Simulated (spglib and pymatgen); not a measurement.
Zr structure problem

```
CELL_PARAMETERS angstrom
     -2.71552     4.16805     3.10698
      2.71552    -4.16805     3.10698
      2.71552     4.16805    -3.10698
ATOMIC_POSITIONS crystal
  Zr 0.25000 0.25000 0.00000
  Zr 0.75000 0.75000 0.00000
  Zr 0.32272 0.07833 0.40105
  Zr 0.67728 0.92167 0.59895
  Zr 0.17728 0.57833 0.75561
  Zr 0.82272 0.42167 0.24439
```

Question: Compute the reciprocal basis b1, b2, b3 (a_i·b_j = 2π δ_ij).

Answer: rows in 1/Å:
```
0.0000  0.7537  1.0111
1.1569  0.0000  1.0111
1.1569  0.7537  0.0000
```

Zone volume 1.763 Å⁻³.

Question: Reduce the Γ-centred 8×8×8 Monkhorst–Pack mesh by symmetry and time reversal: how many points are left?

Answer: 95 of 512.

Coordinates from mp-1077723 of the Materials Project (computed, not measured). By spglib and pymatgen, symprec 0.01 Å.
